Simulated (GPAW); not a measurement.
Band structure of Y2Al3Si2 (P1, 7 atoms in the cell).

```
Y2Al3Si2
1.0
    5.07840    -2.02025     0.00000
    5.07840     2.02025     0.00000
   -1.27776     0.00000     6.48250
Y Al Si
2 3 2
Direct
  0.38261   0.37927   0.67464
  0.62367   0.61418   0.32609
  0.68443   0.70480   0.87152
  0.30488   0.30932   0.13353
  0.99768   0.00258   0.99447
  0.91442   0.90080   0.36022
  0.09230   0.08905   0.63954
```

Method: PBEsol, GPAW PAW datasets PBEsol (made by gpaw-setup) (plane waves; GPAW).

Settings: mode = pw; ecut = 550 eV; xc = PBEsol; kpts = 5 5 3; mesh shift (steps) = 0 0 0; occupations.name = methfessel-paxton; occupations.width = 0.1 eV; occupations.order = 0; nbands = -15; convergence.forces = 0.001 eV/Å; symmetry.symmorphic = false; symmetry.tolerance = 0.0005; maxiter = 150; bandpath_npoints = 40.

The starting cell comes from a database of computed structures (which also holds hypothetical and non-ambient phases and stackings), without a prior relaxation at this level. Its atoms were displaced at random from the sites of space group no. 12.

Levels in eV from the Fermi level, bands 16 to 23:
```csv
point,16,17,18,19,20,21,22,23
Γ,-1.92,-1.70,-1.38,0.12,0.20,0.33,0.50,1.00
Y,-1.45,-0.66,-0.56,-0.34,0.12,0.94,1.62,2.05
F,-2.25,-1.72,-0.70,-0.24,0.47,0.86,0.94,1.14
L,-1.89,-1.79,-1.06,-0.73,0.16,1.30,1.91,1.99
Z,-1.86,-1.63,-1.37,-0.34,1.01,1.03,1.37,1.55
N,-3.12,-2.16,-1.85,-1.47,-0.15,0.81,1.19,2.41
M,-2.67,-2.32,-1.41,-0.98,-0.53,1.54,2.05,2.12
```

Bands cross the Fermi level along this path, so the cell is metallic at this level.
